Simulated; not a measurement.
Species: sum formula SiClF3, net charge 0, singlet state. 
Geometry from a B3LYP-D3(BJ)/def2-TZVP optimisation:
```
Si
F 1 1.5719
F 1 1.5719 2 108.49
F 1 1.5719 2 108.49 3 117.68
Cl 1 2.0098 2 110.43 3 -121.16
```
Charge 0, spin multiplicity 1.

Quantity: vertical ionisation energy (to the doublet state of charge +1; each state is the SCF solution reached for its spin; the molecule has degenerate orbitals, so one determinant may break the symmetry), in eV. Valence correlation only, unless marked. UHF or UKS for open shells. No spin-orbit coupling. No relativistic terms. CBS marks a two-point X^-3 extrapolation of the correlation energy; Hartree-Fock from the larger set.

| level | program | vertical ionisation energy (eV) |
|---|---|---|
| B3LYP/def2-TZVPD | unnamed code | ? |
| wB97M-V/def2-TZVPD | unnamed code | 13.31 |
| wB97X-V/def2-TZVPD | unnamed code | 13.34 |
| SCS-MP2/aug-cc-pV(T+d)Z | unnamed code | 13.34 |
| CCSD/aug-cc-pV(T+d)Z | unnamed code | 13.26 |
| CCSD/aug-cc-pV(Q+d)Z | unnamed code | ? |
| CCSD(T)/CBS(aug-cc-pV(T+d)Z,aug-cc-pV(Q+d)Z) | unnamed code | ? |

Problem. Some entries are withheld; supply them.

Solution. 
- B3LYP/def2-TZVPD, vertical ionisation energy (eV): 13.20
- CCSD/aug-cc-pV(Q+d)Z, vertical ionisation energy (eV): 13.36
- CCSD(T)/CBS(aug-cc-pV(T+d)Z,aug-cc-pV(Q+d)Z), vertical ionisation energy (eV): 13.49
